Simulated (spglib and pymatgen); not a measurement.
Space group Immm (No. 71); a = 5.005 Å, b = 8.529 Å, c = 8.603 Å, α = 90.00°, β = 90.00°, γ = 90.00°

```csv
atom,site,symmetry,x,y,z
Ho,2a,mmm,0.0000,0.0000,0.0000
Ga,4j,mm2,0.5000,0.0000,0.1867
Ga,4i,mm2,0.0000,0.0000,0.3451
Ga,4g,m2m,0.0000,0.3334,0.0000
Fe,8k,-1,0.2500,0.2500,0.2500
Fe,4h,m2m,0.5000,0.2424,0.0000
```

The cell is strained by +3 % along [110]; perpendicular directions and fractional coordinates are kept.

Q: Which space group has the crystal after this change?

A: Monoclinic, point group 2/m (order 4, from 8), Pearson symbol mS26. Geometry alone; nothing is said of energy. Sites in one of the equivalent settings:

Space group C2/m (No. 12); a = 9.9602 Å, b = 8.6031 Å, c = 5.0441 Å, α = γ = 90.00°, β = 118.94°

```json
[
 {"atom": "Ho", "site": "2a", "symmetry": "2/m", "x": "0.0000", "y": "0.0000", "z": "0.0000"},
 {"atom": "Ga", "site": "4h", "symmetry": "2", "x": "0.5000", "y": "0.3133", "z": "0.5000"},
 {"atom": "Ga", "site": "4g", "symmetry": "2", "x": "0.0000", "y": "0.3451", "z": "0.0000"},
 {"atom": "Ga", "site": "4i", "symmetry": "m", "x": "0.3334", "y": "0.0000", "z": "0.3334"},
 {"atom": "Fe", "site": "4f", "symmetry": "-1", "x": "0.2500", "y": "0.2500", "z": "0.5000"},
 {"atom": "Fe", "site": "4e", "symmetry": "-1", "x": "0.2500", "y": "0.2500", "z": "0.0000"},
 {"atom": "Fe", "site": "4i", "symmetry": "m", "x": "0.2576", "y": "0.5000", "z": "0.2576"}
]
```

Coordinates from mp-1104739 of the Materials Project (computed, not measured). Analysis: spglib and pymatgen, 0.01 Å.
